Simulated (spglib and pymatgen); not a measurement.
HfPbS3: one structure

The cell below is in an arbitrary setting: basis, origin, orientation and order of atoms are not standard.

```
CELL_PARAMETERS angstrom
      0.00000     3.76010   -14.04024
      0.00000    -3.76010     0.00000
     -9.13466     0.00000   -14.04024
ATOMIC_POSITIONS crystal
  Hf 0.42062 0.66349 0.73073
  Hf 0.51910 0.76197 0.23073
  Hf 0.18986 0.93273 0.05997
  Hf 0.09138 0.83425 0.55997
  Pb 0.00129 0.24416 0.37295
  Pb 0.95649 0.69936 0.91775
  Pb 0.60919 0.35206 0.41775
  Pb 0.65399 0.89686 0.87295
  S  0.64197 0.38484 0.56747
  S  0.78823 0.03110 0.12540
  S  0.19076 0.93363 0.90609
  S  0.39824 0.14111 0.40609
  S  0.21224 0.45511 0.38461
  S  0.62427 0.36714 0.06747
  S  0.98621 0.22908 0.72323
  S  0.36215 0.60502 0.62540
  S  0.24833 0.99120 0.16530
  S  0.82225 0.56512 0.66530
  S  0.96851 0.21138 0.22323
  S  0.41972 0.66259 0.88461
```

### Question
What is the symmetry of this crystal? Give space group, standard cell and sites.

### Answer
Orthorhombic, point group mmm, Pearson symbol oP20; the primitive cell holds 20 atoms. Sites, in one of the equivalent choices of origin:

Space group Pnma (No. 62); a = 9.1347 Å, b = 3.7601 Å, c = 14.0402 Å, α = 90.00°, β = 90.00°, γ = 90.00°

```tsv
atom	site	symmetry	x	y	z
Hf	4c	.m.	0.1646	0.2500	0.0492
Pb	4c	.m.	0.0224	0.2500	0.6736
S	4c	.m.	0.0107	0.2500	0.8963
S	4c	.m.	0.1721	0.2500	0.4911
S	4c	.m.	0.2700	0.2500	0.2130
```

Coordinates from mp-22147 of the Materials Project (computed, not measured). Worked out with spglib and pymatgen to 0.01 Å.
